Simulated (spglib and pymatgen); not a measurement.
TaO₂ structure problem

```cif
data_O4Ta2
_chemical_formula_sum 'Ta2 O4'
_space_group_name_H-M_alt 'P42/mnm'
_space_group_IT_number 136
_space_group_name_Hall '-P 4n 2n'
_cell_length_a 5.00715
_cell_length_b 5.00715
_cell_length_c 2.87610
_cell_angle_alpha 90.000
_cell_angle_beta 90.000
_cell_angle_gamma 90.000
loop_
_atom_site_label
_atom_site_type_symbol
_atom_site_symmetry_multiplicity
_atom_site_Wyckoff_symbol
_atom_site_fract_x
_atom_site_fract_y
_atom_site_fract_z
_atom_site_occupancy
Ta1 Ta 2 b 0.00000 0.00000 0.50000 1
O1 O 4 f 0.21472 0.21472 0.00000 1
```

Which lines does a powder of this crystal give with Mo Kα radiation (λ = 0.71073 Å)?

Simulated powder pattern, Mo Kα, λ = 0.71073 Å (kinematic, ideal powder, no thermal factors, no anomalous dispersion; the 30 strongest lines at most, above 1 %, up to 2θ = 45°):

```json
[
 {"2θ (°)": "11.52", "I/Imax (%)": "100", "hkl": "(110)"},
 {"2θ (°)": "16.32", "I/Imax (%)": "30", "hkl": "(200)"},
 {"2θ (°)": "16.38", "I/Imax (%)": "77", "hkl": "(101)"},
 {"2θ (°)": "18.32", "I/Imax (%)": "1.7", "hkl": "(111)"},
 {"2θ (°)": "23.16", "I/Imax (%)": "22", "hkl": "(220)"},
 {"2θ (°)": "23.21", "I/Imax (%)": "72", "hkl": "(211)"},
 {"2θ (°)": "25.94", "I/Imax (%)": "24", "hkl": "(310)"},
 {"2θ (°)": "28.50", "I/Imax (%)": "22", "hkl": "(301)"},
 {"2θ (°)": "28.61", "I/Imax (%)": "6.0", "hkl": "(002)"},
 {"2θ (°)": "30.94", "I/Imax (%)": "15", "hkl": "(112)"},
 {"2θ (°)": "32.98", "I/Imax (%)": "7.0", "hkl": "(400)"},
 {"2θ (°)": "33.02", "I/Imax (%)": "21", "hkl": "(321)"},
 {"2θ (°)": "33.12", "I/Imax (%)": "9.4", "hkl": "(202)"},
 {"2θ (°)": "35.05", "I/Imax (%)": "5.4", "hkl": "(330)"},
 {"2θ (°)": "37.01", "I/Imax (%)": "7.3", "hkl": "(420)"},
 {"2θ (°)": "37.04", "I/Imax (%)": "16", "hkl": "(411)"},
 {"2θ (°)": "37.13", "I/Imax (%)": "9.9", "hkl": "(222)"},
 {"2θ (°)": "39.00", "I/Imax (%)": "14", "hkl": "(312)"},
 {"2θ (°)": "42.43", "I/Imax (%)": "5.5", "hkl": "(510)"},
 {"2θ (°)": "44.14", "I/Imax (%)": "14", "hkl": "(431)+(501)"},
 {"2θ (°)": "44.22", "I/Imax (%)": "5.2", "hkl": "(402)"},
 {"2θ (°)": "44.35", "I/Imax (%)": "4.3", "hkl": "(103)"}
]
```

Structure: Materials Project mp-20994, relaxed with DFT. Worked out with spglib and pymatgen to 0.01 Å.
